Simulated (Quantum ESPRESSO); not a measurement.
## Magnetic state of CrFe3 from several starts

Aim: find out which collinear order of CrFe3 costs least.

Main program and level: Quantum ESPRESSO 7.5; PBE; plane waves with GBRV 1.5 PBE potentials, no spin-orbit coupling.

## Step 1: The structure

The structure is orthorhombic, space group Cmcm (No. 63). Conventional cell: a = 8.120 Å, b = 8.120 Å, c = 2.871 Å, α = 90.00°, β = 90.00°, γ = 90.00°. Nearest to Fe lie 6 Fe at 2.49 Å and 2 Cr at 2.49 Å. Cr has 2 Cr at 2.49 Å and 6 Fe at 2.49 Å nearest. Farther neighbours are not listed.

The cell was typed by rule, not taken from a database of measured structures.

## Step 2: Run 1, typed as ferro ++++++++

The signs are those of the starting moments on the seeded atoms, the atoms that are given a moment.

pw.in reads:

```
&CONTROL
  calculation = 'scf'
  prefix = 'pwscf'
  outdir = './tmp'
  pseudo_dir = './pseudo'
  disk_io = 'nowf'
/
&SYSTEM
  ibrav = 0
  celldm(1) = 8
  nat = 8
  ntyp = 2
  ecutwfc = 40
  ecutrho = 280
  nbnd = 87
  occupations = 'smearing'
  smearing = 'fd'
  degauss = 0.00367493
  nspin = 2
  starting_magnetization(1) = 0.1562
  starting_magnetization(2) = 0.2143
/
&ELECTRONS
  conv_thr = 1.6d-08
  electron_maxstep = 150
  mixing_beta = 0.3
/
ATOMIC_SPECIES
Fe     55.8450 fe_pbe_v1.5.uspp.F.UPF
Cr     51.9961 cr_pbe_v1.5.uspp.F.UPF
CELL_PARAMETERS alat
   1.3562328180674    0.0000000000000    0.0000000000000
   0.0000000000000    1.3562328180674    0.0000000000000
   0.0000000000000    0.0000000000000    0.6781164090337
ATOMIC_POSITIONS crystal
Fe      0.0000000000    0.0000000000    0.0000000000
Fe      0.2500000000    0.2500000000    0.5000000000
Fe      0.0000000000    0.5000000000    0.0000000000
Fe      0.2500000000    0.7500000000    0.5000000000
Fe      0.5000000000    0.0000000000    0.0000000000
Cr      0.7500000000    0.2500000000    0.5000000000
Cr      0.5000000000    0.5000000000    0.0000000000
Fe      0.7500000000    0.7500000000    0.5000000000
K_POINTS automatic
6 6 11 0 0 0
```

Launch:

```bash
> OMP_NUM_THREADS=1 mpirun -n 4 pw.x -nk 4 -in pw.in > pw.out
```

The program printed:

```text
Program PWSCF v.7.5 starts

     Message from routine setup:
     using ibrav=0 with symmetry is DISCOURAGED, use correct ibrav instead

     K-points division:     npool     =       4
     Subspace diagonalization in iterative solution of the eigenvalue problem:

     G-vector sticks info
     --------------------
     sticks:   dense  smooth     PW     G-vecs:    dense   smooth      PW
     Sum        2617    1489    457                50493    21845    3645

     Using Slab Decomposition

     bravais-lattice index     =            0
     lattice parameter (alat)  =       8.0000  a.u.
     unit-cell volume          =     638.6203 (a.u.)^3
     number of atoms/cell      =            8
     number of atomic types    =            2
     number of electrons       =       124.00
     number of Kohn-Sham states=           87
     kinetic-energy cutoff     =      40.0000  Ry
     charge density cutoff     =     280.0000  Ry
     scf convergence threshold =      1.6E-08
     mixing beta               =       0.3000
     number of iterations used =            8  plain     mixing
     Exchange-correlation=  SLA  PW   PBX  PBC
                           (   1   4   3   4   0   0   0)

     celldm(1)=   8.000000  celldm(2)=   0.000000  celldm(3)=   0.000000
     celldm(4)=   0.000000  celldm(5)=   0.000000  celldm(6)=   0.000000

     crystal axes: (cart. coord. in units of alat)
               a(1) = (   1.356233   0.000000   0.000000 )
               a(2) = (   0.000000   1.356233   0.000000 )
               a(3) = (   0.000000   0.000000   0.678116 )

     reciprocal axes: (cart. coord. in units 2 pi/alat)
               b(1) = (  0.737337  0.000000  0.000000 )
               b(2) = (  0.000000  0.737337  0.000000 )
               b(3) = (  0.000000  0.000000  1.474673 )

     PseudoPot. # 1 for Fe read from file:
     fe_pbe_v1.5.uspp.F.UPF
     Pseudo is Ultrasoft + core correction, Zval = 16.0
     Generated by new atomic code, or converted to UPF format
     Using radial grid of  861 points,  6 beta functions with:
                l(1) =   0
                l(2) =   0
                l(3) =   1
                l(4) =   1
                l(5) =   2
                l(6) =   2
     Q(r) pseudized with  8 coefficients,  rinner =    1.000   1.000   1.000
                                                       1.000   1.000

     PseudoPot. # 2 for Cr read from file:
     cr_pbe_v1.5.uspp.F.UPF
     Pseudo is Ultrasoft + core correction, Zval = 14.0
     Generated by new atomic code, or converted to UPF format
     Using radial grid of  857 points,  6 beta functions with:
                l(1) =   0
                l(2) =   0
                l(3) =   1
                l(4) =   1
                l(5) =   2
                l(6) =   2
     Q(r) pseudized with  8 coefficients,  rinner =    0.950   0.950   0.950
                                                       0.950   0.950

     atomic species   valence    mass     pseudopotential
     Fe               16.00    55.84500     Fe( 1.00)
     Cr               14.00    51.99610     Cr( 1.00)

     Starting magnetic structure
     atomic species   magnetization
     Fe              0.156
     Cr              0.214

      8 Sym. Ops., with inversion, found ( 4 have fractional translation)

   Cartesian axes

     site n.     atom                  positions (alat units)
         1        Fe     tau(   1) = (   0.0000000   0.0000000   0.0000000  )
         2        Fe     tau(   2) = (   0.3390582   0.3390582   0.3390582  )
         3        Fe     tau(   3) = (   0.0000000   0.6781164   0.0000000  )
         4        Fe     tau(   4) = (   0.3390582   1.0171746   0.3390582  )
         5        Fe     tau(   5) = (   0.6781164   0.0000000   0.0000000  )
         6        Cr     tau(   6) = (   1.0171746   0.3390582   0.3390582  )
         7        Cr     tau(   7) = (   0.6781164   0.6781164   0.0000000  )
         8        Fe     tau(   8) = (   1.0171746   1.0171746   0.3390582  )

     number of k points=    78  Fermi-Dirac smearing, width (Ry)=  0.0037
                       cart. coord. in units 2pi/alat
        k(    1) = (   0.0000000   0.0000000   0.0000000), wk =   0.0025253
        k(    2) = (   0.0000000   0.0000000   0.1340612), wk =   0.0050505
        k(    3) = (   0.0000000   0.0000000   0.2681224), wk =   0.0050505
        k(    4) = (   0.0000000   0.0000000   0.4021836), wk =   0.0050505
        k(    5) = (   0.0000000   0.0000000   0.5362447), wk =   0.0050505
        [... 73 further k-points ...]

     Dense  grid:    50493 G-vectors     FFT dimensions: (  60,  60,  30)

     Smooth grid:    21845 G-vectors     FFT dimensions: (  48,  48,  24)

     Check: negative core charge=   -0.000055
     Generating pointlists ...
     new r_m :   0.2422 (alat units)  1.9380 (a.u.) for type    1
     new r_m :   0.2422 (alat units)  1.9380 (a.u.) for type    2

     Initial potential from superposition of free atoms

     starting charge     115.9999, renormalised to     124.0000

     negative rho (up, down):  2.450E-03 1.584E-03
     Starting wfcs are   98 randomized atomic wfcs

     Self-consistent Calculation

     iteration #  1     ecut=    40.00 Ry     beta= 0.30
     Davidson diagonalization with overlap
     ethr =  1.00E-02,  avg # of iterations =  2.9

     negative rho (up, down):  2.135E-03 2.132E-03

     total energy              =   -1848.18419803 Ry
     estimated scf accuracy    <      21.67223643 Ry

     total magnetization       =    11.77 Bohr mag/cell
     absolute magnetization    =    11.81 Bohr mag/cell

     iteration #  2     ecut=    40.00 Ry     beta= 0.30
     Davidson diagonalization with overlap
     ethr =  1.00E-02,  avg # of iterations =  2.0

     negative rho (up, down):  2.422E-03 2.413E-03

     total energy              =   -1847.31773857 Ry
     estimated scf accuracy    <      53.65356426 Ry

     total magnetization       =     6.73 Bohr mag/cell
     absolute magnetization    =     7.37 Bohr mag/cell

     iteration #  3     ecut=    40.00 Ry     beta= 0.30
     Davidson diagonalization with overlap
     ethr =  1.00E-02,  avg # of iterations =  2.0

     negative rho (up, down):  2.018E-03 2.285E-03

     total energy              =   -1849.39361100 Ry
     estimated scf accuracy    <      57.05285199 Ry

     total magnetization       =    11.15 Bohr mag/cell
     absolute magnetization    =    11.40 Bohr mag/cell

     [... further iterations left out ...]

     iteration # 17     ecut=    40.00 Ry     beta= 0.30
     Davidson diagonalization with overlap
     ethr =  2.48E-09,  avg # of iterations =  1.7

     negative rho (up, down):  2.432E-03 1.573E-03

     total energy              =   -1853.04355421 Ry
     estimated scf accuracy    <       0.00000073 Ry

     total magnetization       =    12.71 Bohr mag/cell
     absolute magnetization    =    15.90 Bohr mag/cell

     iteration # 18     ecut=    40.00 Ry     beta= 0.30
     Davidson diagonalization with overlap
     ethr =  5.88E-10,  avg # of iterations =  2.0

     negative rho (up, down):  2.433E-03 1.572E-03

     total energy              =   -1853.04355447 Ry
     estimated scf accuracy    <       0.00000018 Ry

     total magnetization       =    12.71 Bohr mag/cell
     absolute magnetization    =    15.91 Bohr mag/cell

     iteration # 19     ecut=    40.00 Ry     beta= 0.30
     Davidson diagonalization with overlap
     ethr =  1.47E-10,  avg # of iterations =  2.0

     negative rho (up, down):  2.434E-03 1.572E-03

     total energy              =   -1853.04355457 Ry
     estimated scf accuracy    <       0.00000002 Ry

     total magnetization       =    12.71 Bohr mag/cell
     absolute magnetization    =    15.91 Bohr mag/cell

     iteration # 20     ecut=    40.00 Ry     beta= 0.30
     Davidson diagonalization with overlap
     ethr =  1.65E-11,  avg # of iterations =  2.0

     negative rho (up, down):  2.434E-03 1.571E-03

     Magnetic moment per site  (integrated on atomic sphere of radius R)
     atom   1 (R=0.242)  charge= 14.4371  magn=  2.4520
     atom   2 (R=0.242)  charge= 14.4410  magn=  2.3257
     atom   3 (R=0.242)  charge= 14.4410  magn=  2.3257
     atom   4 (R=0.242)  charge= 14.4371  magn=  2.4520
     atom   5 (R=0.242)  charge= 14.4410  magn=  2.3257
     atom   6 (R=0.242)  charge= 12.1718  magn= -0.5376
     atom   7 (R=0.242)  charge= 12.1718  magn= -0.5376
     atom   8 (R=0.242)  charge= 14.4410  magn=  2.3257

     End of self-consistent calculation

     Number of k-points >= 100: set verbosity='high' to print the bands.

     the Fermi energy is    17.9098 ev

!    total energy              =   -1853.04355459 Ry
     estimated scf accuracy    <          5.4E-09 Ry
     smearing contrib. (-TS)   =      -0.00373946 Ry
     internal energy E=F+TS    =   -1853.03981512 Ry

     The total energy is F=E-TS. E is the sum of the following terms:
     one-electron contribution =    -825.78864764 Ry
     hartree contribution      =     483.25285136 Ry
     xc contribution           =    -220.04250647 Ry
     ewald contribution        =   -1290.46151238 Ry

     total magnetization       =    12.71 Bohr mag/cell
     absolute magnetization    =    15.90 Bohr mag/cell

     convergence has been achieved in  20 iterations

=------------------------------------------------------------------------------=
   JOB DONE.
=------------------------------------------------------------------------------=
```

It took 5.3 min on 4 MPI ranks of Arm Neoverse V2, shared host; peak memory 1.1 GiB; 21 min of CPU time.

Spin moment in the atom's sphere by atom:

```tsv
atom	spin moment in the atom's sphere (μB)
Fe1	2.45
Fe2	2.33
Fe3	2.33
Fe4	2.45
Fe5	2.33
Cr6	-0.54
Cr7	-0.54
Fe8	2.33
```

This step gave:

```
smearing term TS       : 0.05088 eV
magnetization          : 12.71 μB
absolute magnetization : 15.90 μB
final state            : ferrimagnetic
```

The typed signs were not kept.

Spin density in the ab plane of the conventional cell at fractional z = 0.250, with atoms of Fe and Cr within 0.2 Å of it.

Values in e/Å³, 12 rows by 16 columns, each cell a mean:
```
 0.0  0.0  0.1  0.7  0.9  0.2  0.0  0.0  0.0  0.0  0.1  0.7  0.9  0.2  0.0  0.0
 0.0  0.0  0.2  2.4  3.5  0.4  0.0  0.0  0.0  0.0  0.2  2.4  3.5  0.5  0.0  0.0
 0.0  0.0  0.0  0.3  0.3  0.1  0.0  0.0  0.0  0.0  0.0  0.3  0.3  0.1  0.0  0.0
 0.9  0.2  0.0  0.0  0.0  0.0 -0.1 -0.1 -0.2 -0.1  0.0  0.0  0.0  0.0  0.1  0.7
 3.7  0.5  0.0  0.0  0.0  0.0 -0.1 -0.4 -0.5 -0.1  0.0  0.0  0.0  0.0  0.2  2.5
 0.3  0.1  0.0  0.0  0.0  0.0  0.0 -0.1 -0.1  0.0  0.0  0.0  0.0  0.0  0.0  0.3
 0.0  0.0  0.1  0.7  0.9  0.2  0.0  0.0  0.0  0.0  0.1  0.7  0.9  0.2  0.0  0.0
 0.0  0.0  0.2  2.4  3.5  0.5  0.0  0.0  0.0  0.0  0.2  2.4  3.5  0.4  0.0  0.0
 0.0  0.0  0.0  0.3  0.3  0.1  0.0  0.0  0.0  0.0  0.0  0.3  0.3  0.1  0.0  0.0
-0.2 -0.1  0.0  0.0  0.0  0.0  0.1  0.7  0.9  0.2  0.0  0.0  0.0  0.0 -0.1 -0.1
-0.5 -0.1  0.0  0.0  0.0  0.0  0.2  2.5  3.7  0.5  0.0  0.0  0.0  0.0 -0.1 -0.4
-0.1  0.0  0.0  0.0  0.0  0.0  0.0  0.3  0.3  0.1  0.0  0.0  0.0  0.0  0.0 -0.1
```
Columns run along a (8.1 Å), rows up along b (8.1 Å), edges of the conventional cell, whose origin can differ from the input's. Atoms in or near the plane, at fractional coordinates: Fe at (0.00, 0.62), Fe at (0.50, 0.13), Fe at (0.25, 0.88), Fe at (0.75, 0.37), Fe at (0.25, 0.38), Fe at (0.75, 0.88), Cr at (0.00, 0.12), Cr at (0.50, 0.62).

Valence density in the ab plane of the conventional cell at fractional z = 0.250, with atoms of Fe and Cr within 0.2 Å of it. It is the smooth field of the valence electrons, not physical close to the nuclei.

Ten steps, logarithmic in the rise over the least value, from '_' (0 e/Å³) to '@' (23 e/Å³), each cell a mean:
```
________::----::______________..--==::..______
______..++%%%%++..____________--##%%##--______
______::##@@@@##::__________..++@@@@@@==..____
______::**@@@@**::____________==%%@@%%--______
________::++++::______________..==++==..______
..________....________....______....________..
++--..______________--++==::______________::==
@@##::____________::**%%%%==..__________..==%%
@@%%--____________--%%%%%%++..__________..**@@
%%**::____________::**%%##==..__________..==%%
==::________________::==--..______________..--
__________....________..________......________
______..--****--..____________::++**++::______
______::**@@@@**::__________..==%%@@%%==______
______::##@@@@##::__________..==@@@@%%==..____
______..==####==..____________::**%%**::______
________..::::..________________::--::________
--..________________..--::..________________::
##++..____________..++####--______________--**
%%##--____________--%%@@@@++..__________..++%%
%%##--____________--##@@@@++..__________..++%%
**==..____________..==**++::______________::++
::..________________..::..__________________..
```
Columns run along a (8.1 Å), rows up along b (8.1 Å), edges of the conventional cell, whose origin can differ from the input's. Atoms in or near the plane, at fractional coordinates: Fe at (0.00, 0.62), Fe at (0.50, 0.13), Fe at (0.25, 0.88), Fe at (0.75, 0.37), Fe at (0.25, 0.38), Fe at (0.75, 0.88), Cr at (0.00, 0.12), Cr at (0.50, 0.62).

[end of part 1 of 2]

[Logs and program files are shortened in this print: banners, set-up blocks, solver, clock and traceback lines can be left out without a mark of their own.]

[Logs are printed without paths, hosts, clocks, repeated set-up lines and the standing remarks that a program may print on its own settings, such as how far it seeks lower states.]

[Hosts, paths, dates, database ids (printed as entryN), source tags and the programs' standing remarks are cut or masked in the printed files.]

[Where a cell is said to come from a database of computed structures, the database is the Materials Project.]
